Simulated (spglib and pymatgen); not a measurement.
K2AlAgCl6 structure problem

K$_{2}$AlAgCl$_{6}$: cubic, a = 10.1451 Å, b = 10.1451 Å, c = 10.1451 Å, α = 90.00°, β = 90.00°, γ = 90.00°.

Question: Compute d for (-1 -2 3) and (320) and their interplanar angle.

Answer: d(-1 -2 3) = 2.711 Å, d(320) = 2.814 Å, angle between normals 121.3°; both lie in the zone [-6 9 4].

Question: Compute d for (3 -1 0) and (-2 1 3) and their interplanar angle.

Answer: d(3 -1 0) = 3.208 Å, d(-2 1 3) = 2.711 Å, angle between normals 126.3°; both lie in the zone [-3 -9 1].

Question: Compute d for (0 3 -1) and (3 2 -2) and their interplanar angle.

Answer: d(0 3 -1) = 3.208 Å, d(3 2 -2) = 2.461 Å, angle between normals 52.2°; both lie in the zone [-4 -3 -9].

The structure is the DFT-relaxed one (GGA, GGA+U or r2SCAN) of Materials Project entry mp-1111973. Worked out with spglib and pymatgen to 0.01 Å.
